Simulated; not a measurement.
DFT, PBE, plane waves, the program's default PAW files: Be2BH3O5, long cell, atoms displaced (from the phase in space group 1, mp-1227442) (H18Be12B6O30), 66 atoms. Basis and mesh were picked for this test and aren't claimed converged.

```yaml
cell: 4.42, 4.43, 31.65 Å; 91.6, 90.9, 119.8°
distance_to_the_nearest_atom: 0.90 to 1.62 Å
task: single point
k mesh: 4×4×1
hamiltonian.xc: pbe
kind_of_files: paw
scf.occupations.method: gaussian
scf.occupations.width: 0.05 eV
scf.initial_density.chi_scale: 0.1
output.forces: true
binding of workers (--pin): off
k-point pools (--kpoint-pools): 1
memory maximum (--max-ram): 8GiB
accuracy: medium (default)
basis.precision: auto (default)
basis.xc_grid: 2 (default)
scf.eigensolver.kind: auto (default)
scf.convergence.dr2_threshold: 5.37175e-07 (default)
scf.lower_state_search: light (default)
k-points after symmetry: 10
bands_at_the_start: 186
electrons: 240
plane waves at Γ: 10565
cutoff (eV): 420
FFT grid: 30×30×216
symmetry_operations: 1
```

Settings of this run: scf.mixing.algorithm = broyden, scf.mixing.preconditioner = kerker, scf.algorithm = auto; 4 threads.

```tsv
iteration	dr2 (eV)	Hψ
1	8.42e1	8669
2	1.35e1	3467
3	5.06e0	2422
4	8.38e-1	3103
5	3.06e-1	2217
6	8.01e-2	2176
7	1.68e-2	3025
8	9.57e-3	2215
9	6.28e-3	2160
10	5.30e-3	1260
11	4.33e-3	1382
12	3.50e-3	1270
13	2.56e-3	1957
14	2.26e-3	1259
15	1.97e-3	1292
16	1.76e-3	1698
17	1.27e-3	1644
18	8.49e-4	1711
19	6.25e-4	1980
20	4.97e-4	1259
21	3.95e-4	1560
22	2.66e-4	1945
23	1.96e-4	1264
24	1.06e-4	1863
25	6.83e-5	1553
26	3.82e-5	1904
27	1.88e-5	1919
28	7.47e-6	2139
29	3.41e-6	1797
30	1.46e-6	1984
31	3.68e-7	5908
```

It converged after 31 SCF iterations (all cycles of the run, searches included).

Which change of one setting makes this cycle converge in far fewer steps?

This is not unique; one that fits is scf.mixing.preconditioner = auto (default) (10 SCF iterations (all cycles of the run, searches included)) or scf.mixing.preconditioner = none (10 SCF iterations (all cycles of the run, searches included)) or scf.mixing.q_tf = 0.5 1/Å (12 SCF iterations (all cycles of the run, searches included)), all else kept. The other changes of this size gave: scf.mixing.q_tf = 1.5 1/Å (22); scf.mixing.algorithm = auto (default) (41). The first change moves the result by: energy under 0.001 meV/atom, forces (largest component) 0.42 meV/Å. Counts are of single runs.

Keys are those of the program.
